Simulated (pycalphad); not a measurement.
**Effect of Ti content in Nb-Ti**

Source of the numbers: pycalphad with the COST 507 light-alloy database (1999); pressure 1 atm. The database dates from 1999; later assessments differ in places, in temperatures and in the compounds included. Phase fractions are per mole of atoms. Diffusion is slow at the low end, where real alloys seldom reach equilibrium.

Task: One of these alloys has its liquidus at 2300 °C, its solidus at 2209 °C, and holds bcc 1.00 at 552 °C. Which?
A. Nb-19.15Ti (at.%)
B. Nb-38.3Ti (at.%)
C. Nb-9.58Ti (at.%)
D. Nb-57.45Ti (at.%)

Result: A, Nb-19.15Ti (at.%). The others: Nb-9.58Ti (at.%), liquidus 2385, solidus 2324; Nb-38.3Ti (at.%), liquidus 2141, solidus 2029; Nb-57.45Ti (at.%), liquidus 1986, solidus 1877
